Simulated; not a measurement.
DFT, PBE, plane waves, the program's default PAW files: Al4C3, atoms displaced (from the phase in space group 166, mp-1591) (C3Al4), 7 atoms. Basis and mesh were picked for this test and aren't claimed converged.

```
Item                                                           Result
------------------------------  -------------------------------------
cell                            8.53, 8.53, 8.53 Å; 22.5, 22.5, 22.5°
distance to the nearest atom                           1.93 to 2.06 Å
task                                                     single point
k mesh                                                          8×8×8
hamiltonian.xc                                                    pbe
kind of files                                                     paw
scf.occupations.method                                    fermi_dirac
scf.occupations.width                                         0.05 eV
output.forces                                                    true
binding of workers (--pin)                                        off
k-point pools (--kpoint-pools)                                      1
memory maximum (--max-ram)                                       8GiB
accuracy                                             medium (default)
basis.precision                                        auto (default)
basis.xc_grid                                             2 (default)
scf.eigensolver.kind                                   auto (default)
scf.mixing.algorithm                                   auto (default)
scf.mixing.preconditioner                              auto (default)
scf.convergence.dr2_threshold                         1e-07 (default)
scf.lower_state_search                                light (default)
k-points after symmetry                                           260
bands at the start                                                 19
electrons                                                          24
plane waves at Γ                                                 1569
cutoff (eV)                                                       420
FFT grid                                                     24×24×60
symmetry operations                                                 1
```

One run each. The counts of a restarted run leave out the earlier run.

All on 4 threads. Base settings, kept where nothing else is said: earlier_run = none (default) (scf.initial_density.chi_scale, scf.initial_density.normalization, checkpoint.read, checkpoint.density_extrapolation, kpoints.initial_grid not set). The settings tried:
- checkpoint.read = first.ck, earlier_run = first_atom_moved_ang=0.03 orbitals_saved=true, checkpoint.density_extrapolation = none
- kpoints.initial_grid = auto
- scf.initial_density.chi_scale = 0, scf.initial_density.normalization = cell
- checkpoint.read = first.ck, earlier_run = first_atom_moved_ang=0.03 orbitals_saved=false
- checkpoint.read = first.ck, earlier_run = first_atom_moved_ang=0.1 orbitals_saved=false, checkpoint.density_extrapolation = none
- checkpoint.read = first.ck, earlier_run = first_atom_moved_ang=0.1 orbitals_saved=false
- checkpoint.read = first.ck, earlier_run = first_atom_moved_ang=0 orbitals_saved=false kpoints.mp_grid.grid=4×4×4
- checkpoint.read = first.ck, earlier_run = first_atom_moved_ang=0.3 orbitals_saved=false
- checkpoint.read = first.ck, earlier_run = first_atom_moved_ang=0 orbitals_saved=false scf.convergence.dr2_threshold=0.001
- checkpoint.read = first.ck, earlier_run = first_atom_moved_ang=0 orbitals_saved=false hamiltonian.xc=lda
- the base settings
- checkpoint.read = first.ck, earlier_run = first_atom_moved_ang=0 orbitals_saved=true scf.convergence.dr2_threshold=0.001
- checkpoint.read = first.ck, earlier_run = first_atom_moved_ang=0.1 orbitals_saved=false, checkpoint.density_extrapolation = follow_atoms
- scf.initial_density.chi_scale = 0.1

Task: Which settings need the fewest SCF iterations (all cycles of the run, searches included), which the most, and do any fail to converge?

Result: Fewest SCF iterations (all cycles of the run, searches included): checkpoint.read = first.ck, earlier_run = first_atom_moved_ang=0 orbitals_saved=false scf.convergence.dr2_threshold=0.001 (2); checkpoint.read = first.ck, earlier_run = first_atom_moved_ang=0 orbitals_saved=true scf.convergence.dr2_threshold=0.001 (2). Most among those that reach the base run's result: kpoints.initial_grid = auto (12); checkpoint.read = first.ck, earlier_run = first_atom_moved_ang=0.1 orbitals_saved=false, checkpoint.density_extrapolation = none (9). All converged.

| setting | SCF iterations (all cycles of the run, searches included) | applications of H to a band | end |
|---|---|---|---|
| checkpoint.read = first.ck, earlier_run = first_atom_moved_ang=0 orbitals_saved=false scf.convergence.dr2_threshold=0.001 | 2 | 61033 | converged |
| checkpoint.read = first.ck, earlier_run = first_atom_moved_ang=0 orbitals_saved=true scf.convergence.dr2_threshold=0.001 | 2 | 40515 | converged |
| the base settings | 6 | 75509 | converged |
| checkpoint.read = first.ck, earlier_run = first_atom_moved_ang=0.03 orbitals_saved=false | 6 | 87186 | converged |
| checkpoint.read = first.ck, earlier_run = first_atom_moved_ang=0 orbitals_saved=false hamiltonian.xc=lda | 6 | 83453 | converged |
| checkpoint.read = first.ck, earlier_run = first_atom_moved_ang=0 orbitals_saved=false kpoints.mp_grid.grid=4×4×4 | 6 | 89636 | converged |
| checkpoint.read = first.ck, earlier_run = first_atom_moved_ang=0.1 orbitals_saved=false | 7 | 90671 | converged |
| checkpoint.read = first.ck, earlier_run = first_atom_moved_ang=0.03 orbitals_saved=true, checkpoint.density_extrapolation = none | 7 | 87021 | converged |
| checkpoint.read = first.ck, earlier_run = first_atom_moved_ang=0.1 orbitals_saved=false, checkpoint.density_extrapolation = follow_atoms | 7 | 90671 | converged |
| scf.initial_density.chi_scale = 0.1 | 8 | 102779 | converged |
| scf.initial_density.chi_scale = 0, scf.initial_density.normalization = cell | 8 | 104912 | converged |
| checkpoint.read = first.ck, earlier_run = first_atom_moved_ang=0.3 orbitals_saved=false | 8 | 90717 | converged |
| checkpoint.read = first.ck, earlier_run = first_atom_moved_ang=0.1 orbitals_saved=false, checkpoint.density_extrapolation = none | 9 | 101085 | converged |
| kpoints.initial_grid = auto | 12 | 99705 | converged |

Keys are those of the program.
